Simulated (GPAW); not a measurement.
# NbCo: a list in the functional, part 2 of 2

Aim: see how far moments and order energies of NbCo move with the functional, and what each set costs.

GPAW 26.7.0; several functionals; plane waves with GPAW's PAW setups, scalar-relativistic.

So far, largest spin moment in the augmentation sphere (μB): step 2 (rung 1 (LDA), start ferro +) 0.854; step 4 (rung 2 (revPBE), start ferro +) 1.44; step 5 (rung 2 (revPBE), start antiferro q=(1/2,1/2,1/2) +-) 1.32; step 6 (rung 3 (PBE), start ferro +) 1.42; step 7 (rung 3 (PBE), start antiferro q=(1/2,1/2,1/2) +-) 1.29.

## 8. Set 4 (RPBE), start ferro +

Level of this step: RPBE; plane waves with GPAW's PAW setups, scalar-relativistic (GPAW).

File order1.py:

```python
import json
import numpy as np
from ase import Atoms
from ase.parallel import paropen, parprint
from gpaw import GPAW

atoms = Atoms(['Nb', 'Co'],
    cell=[[3.08203, 0.0, 0.0],
         [0.0, 3.08203, 0.0],
         [0.0, 0.0, 3.08203]],
    scaled_positions=[[0.0, 0.0, 0.0],
         [0.5, 0.5, 0.5]],
    pbc=True,
    magmoms=[0.0, 2.0])
atoms.calc = GPAW(mode={'name': 'pw', 'ecut': 550},
    xc='RPBE',
    kpts={'size': (10, 10, 10), 'gamma': True},
    occupations={'name': 'fermi-dirac', 'width': 0.05},
    convergence={'density': 1e-05, 'energy': 1e-05},
    maxiter=200,
    eigensolver='davidson',
    symmetry={'tolerance': 1e-4},
    txt='order1.txt')
e = atoms.get_potential_energy(force_consistent=True)
res = {'free_energy': e, 'energy_sigma0': atoms.get_potential_energy(), 'fermi_energy': atoms.calc.get_fermi_level()}
res['moments'] = atoms.get_magnetic_moments().tolist()
res['total'] = atoms.get_magnetic_moment()
parprint('site moments (muB):', np.round(res['moments'], 3))
parprint(f"total moment: {res['total']:.3f} muB")
parprint(f'free energy: {e:.6f} eV')
atoms.calc.write('order1.gpw')
with paropen('results.json', 'w') as f:
    json.dump(res, f)
```

On the command line:

```console
$ OMP_NUM_THREADS=1 python3 order1.py > order1.log
```

The program printed:

```text
site moments (muB): [0.235 1.45 ]
total moment: 1.762 muB
free energy: -17.727948 eV

--- order1.txt ---
Input parameters:
  mode=PW(ecut=550),
  convergence={'density': 1e-05, 'energy': 1e-05},
  eigensolver=Davidson(niter=2),
  kpts=MonkhorstPack(size=(10, 10, 10), gamma=True),
  maxiter=200,
  occupations=Occupations(name='fermi-dirac', width=0.05),
  symmetry=Symmetry(tolerance=0.0001),
  xc=XC(name='RPBE')

[...]
|          5 |         6.573 |     1.000 |         7.587 |     1.000 |
|          6 |         6.573 |     1.000 |         7.587 |     1.000 |
[...]
|         15 |        19.681 |     0.000 |        19.831 |     0.000 |
|         16 |        19.681 |     0.000 |        19.831 |     0.000 |
|         17 |        19.681 |     0.000 |        19.831 |     0.000 |
|         18 |        27.949 |     0.000 |        28.387 |     0.000 |

No gap
No difference between direct/indirect transitions


[key lines of the parts left out:]
Free energy:     -17.727948
Converged in 16 steps
dipole moment: (-11.280981, -11.280981, -11.280981)  # |e|*Ang
Fermi level: 11.526
```

Elapsed: 80 s, on 1 MPI rank of Arm Neoverse N1, shared host; peak memory 0.18 GiB.

This step gave:

| Item | Value |
| --- | --- |
| magnetization | 1.762 μB |
| final state | ferromagnetic |
| largest moment | 1.450 μB |

The largest moment moves by +0.03 μB from set 3, at 1.0 times its CPU time.

## 9. Set 4 (RPBE), start antiferro q=(1/2,1/2,1/2) +-

File order2.py:

```python
import json
import numpy as np
from ase import Atoms
from ase.parallel import paropen, parprint
from gpaw import GPAW

atoms = Atoms(['Nb', 'Nb', 'Co', 'Co'],
    cell=[[6.16406, 0.0, 0.0],
         [3.08203, 3.08203, 0.0],
         [3.08203, 0.0, 3.08203]],
    scaled_positions=[[0.0, 0.0, 0.0],
         [0.5, 0.0, 0.0],
         [0.75, 0.5, 0.5],
         [0.25, 0.5, 0.5]],
    pbc=True,
    magmoms=[0.0, 0.0, 2.0, -2.0])
atoms.calc = GPAW(mode={'name': 'pw', 'ecut': 550},
    xc='RPBE',
    kpts={'size': (5, 10, 10), 'gamma': True},
    occupations={'name': 'fermi-dirac', 'width': 0.05},
    convergence={'density': 1e-05, 'energy': 1e-05},
    maxiter=200,
    eigensolver='davidson',
    symmetry={'tolerance': 1e-4},
    txt='order2.txt')
e = atoms.get_potential_energy(force_consistent=True)
res = {'free_energy': e, 'energy_sigma0': atoms.get_potential_energy(), 'fermi_energy': atoms.calc.get_fermi_level()}
res['moments'] = atoms.get_magnetic_moments().tolist()
res['total'] = atoms.get_magnetic_moment()
parprint('site moments (muB):', np.round(res['moments'], 3))
parprint(f"total moment: {res['total']:.3f} muB")
parprint(f'free energy: {e:.6f} eV')
atoms.calc.write('order2.gpw')
with paropen('results.json', 'w') as f:
    json.dump(res, f)
```

On the command line:

```console
$ OMP_NUM_THREADS=1 python3 order2.py > order2.log
```

The program printed:

```text
UserWarning: Initial realspace grid (35,24,24) inconsistent with symmetries.
UserWarning: Using symmetrized grid: (35,35,35).

site moments (muB): [-0.    -0.     1.331 -1.331]
total moment: 0.000 muB
free energy: -35.458524 eV

--- order2.txt ---
Input parameters:
  mode=PW(ecut=550),
  convergence={'density': 1e-05, 'energy': 1e-05},
  eigensolver=Davidson(niter=2),
  kpts=MonkhorstPack(size=(5, 10, 10), gamma=True),
[...]
|         16 |         8.948 |     1.000 |         8.948 |     1.000 |
|         17 |         9.856 |     1.000 |         9.856 |     1.000 |
[...]
|         27 |        15.806 |     0.000 |        15.806 |     0.000 |
|         28 |        15.806 |     0.000 |        15.806 |     0.000 |
|         29 |        16.777 |     0.000 |        16.777 |     0.000 |
|         30 |        19.846 |     0.000 |        19.846 |     0.000 |

No gap
No difference between direct/indirect transitions


[key lines of the parts left out:]
Free energy:     -35.458524
Converged in 17 steps
dipole moment: (-67.697110, -22.565703, -22.565703)  # |e|*Ang
Fermi level: 11.544
```

Wall time 14 min (1 MPI rank); peak memory 0.41 GiB.

Read from the output:

| Item | Value |
| --- | --- |
| magnetization | 0 μB |
| final state | antiferromagnetic |
| largest moment | 1.331 μB |

This start lies -1.3 meV a seeded atom from the first, a change of +5.6 meV since set 3; its largest moment is 1.33 μB.

## 10. Set 5 (TPSS), start ferro +

order1.py is the script of step 8 with these lines changed:

```diff
@@ -15,3 +15,3 @@
 atoms.calc = GPAW(mode={'name': 'pw', 'ecut': 550},
-    xc='RPBE',
+    xc='TPSS',
     kpts={'size': (10, 10, 10), 'gamma': True},
```

On the command line:

```console
$ OMP_NUM_THREADS=1 python3 order1.py > order1.log
```

The program printed:

```text
AssertionError

--- order1.txt ---
Input parameters:
  mode=PW(ecut=550),
  convergence={'density': 1e-05, 'energy': 1e-05},
  eigensolver=Davidson(niter=2),
  kpts=MonkhorstPack(size=(10, 10, 10), gamma=True),
  maxiter=200,
  occupations=Occupations(name='fermi-dirac', width=0.05),
  symmetry=Symmetry(tolerance=0.0001),
  xc=XC(name='TPSS')

Diagonalizing LCAO Hamiltonian
Converting LCAO to pw mode
   .-------.
  /|       |
 * |       |
 | |  Co   |
 | .-------.
 |/       /
 Nb------*

Atoms  # Å, Bohr magnetons
[...]
Cutoff: 550.0 eV

Spin-components: 2 (collinear spins)
Bands:           19
Projectors:      12
Spin-degeneracy: 1
Datatype:        complex128

Parallelization:
  kpt:    1
  domain: 1
  band:   1

Density:
  Valence electrons: 22.0
  Components: 2
  Grid points: [18 18 18]
  Charge: 0.0  # |e|

Potential:
  Grid points: [18 18 18]

[... setups left out ...]
Reference energy: -141808.857695  # eV

convergence criteria:
- Maximum integral of absolute [dens]ity change: 1e-05 electrons / valence electron
- Maximum [total energy] change in last 3 cyles: 1e-05 eV / valence electron
- Maximum integral of absolute [eigenst]ate change: 4e-08 eV^2 / valence electron
maximum number of iterations: 200
```

It took 25 s on 1 MPI rank; peak memory 0.34 GiB.

The run ended with an error.

## 11. Set 5 (TPSS), start antiferro q=(1/2,1/2,1/2) +-

order2.py is the script of step 9 with these lines changed:

```diff
@@ -17,3 +17,3 @@
 atoms.calc = GPAW(mode={'name': 'pw', 'ecut': 550},
-    xc='RPBE',
+    xc='TPSS',
     kpts={'size': (5, 10, 10), 'gamma': True},
```

On the command line:

```console
$ OMP_NUM_THREADS=1 python3 order2.py > order2.log
```

The program printed:

```text
UserWarning: Initial realspace grid (35,24,24) inconsistent with symmetries.
UserWarning: Using symmetrized grid: (35,35,35).

--- order2.txt ---
Input parameters:
  mode=PW(ecut=550),
  convergence={'density': 1e-05, 'energy': 1e-05},
  eigensolver=Davidson(niter=2),
  kpts=MonkhorstPack(size=(5, 10, 10), gamma=True),
  maxiter=200,
  occupations=Occupations(name='fermi-dirac', width=0.05),
  symmetry=Symmetry(tolerance=0.0001),
  xc=XC(name='TPSS')

Diagonalizing LCAO Hamiltonian
Converting LCAO to pw mode

                   Co      Co

       Nb      Nb

[...]
|---------|-------------|-------|-------|---------|
|iter:   1|       0s |  408.946223 | +3.09 |       |  -0.0000|
|iter:   2|     181s |  -64.145882 | +1.92 | -0.43 |  -0.0000|
|iter:   3|     362s | -143.510317 | +2.61 | -0.83 |  -0.0000|
|iter:   4|     545s |  -33.918255 | +0.72 | -0.84 |  -0.0000|
|iter:   5|     736s |  -68.344026 | -0.31 | -0.90 |  -0.0000|
|iter:   6|     927s |  -67.512962 | -0.88 | -0.84 |  -0.0000|
|iter:   7|    1116s |  -66.700367 | -1.28 | -0.98 |  -0.0000|
|iter:   8|    1305s |  -67.032504 | -1.41 | -1.44 |  -0.0000|
|iter:   9|    1493s |  -67.401844 | -1.73 | -1.36 |  -0.0000|
|iter:  10|    1681s |  -67.210991 | -1.73 | -1.42 |  -0.0000|
```

It took 34 min on 1 MPI rank; peak memory 0.57 GiB.

The run was cut off at its time limit.

It was cut off while still iterating. More time helps where the residual falls; where it has stalled, the mixing must change.

## 12. The sets together

List, by row:

```tsv
set	functional	state from the first start	state from the second start	second less first (meV a seeded atom)	moment, first (μB)	moment, second (μB)	CPU time (s)
1	LDA	ferromagnetic	antiferromagnetic	-22.93	0.8539	1.014	998.8
2	revPBE	ferromagnetic	antiferromagnetic	-2.755	1.443	1.32	932.8
3	PBE	ferromagnetic	antiferromagnetic	-6.882	1.422	1.29	942.2
4	RPBE	ferromagnetic	antiferromagnetic	-1.314	1.45	1.331	923.9
```

## 13. What came out

```
range of the moment in the table, second start : 1.01 to 1.33 μB
range of CPU time                              : 15 min to 17 min
range of the energy difference                 : -22.9 to -1.31 meV a seeded atom
```

In words: For the second start the functionals give moments from 1.01 to 1.33 μB and energy differences from -22.9 to -1.31 meV a seeded atom, a spread that no finer setting would remove; all use the same cell, so differences in their own lattice constants don't enter. The second start ends lower on every set of the table. The other start's moment moves more, from 0.85 to 1.45 μB. Set 5 gave no pair of finished runs and is missing from the table.

[Logs and program files are shortened in this print: banners, set-up blocks, solver, clock and traceback lines can be left out without a mark of their own.]

[Logs are printed without paths, hosts, clocks, repeated set-up lines and the standing remarks that a program may print on its own settings, such as how far it seeks lower states.]

[Hosts, paths, dates, database ids (printed as entryN), source tags and the programs' standing remarks are cut or masked in the printed files.]

[Where a cell is said to come from a database of computed structures, the database is the Materials Project.]
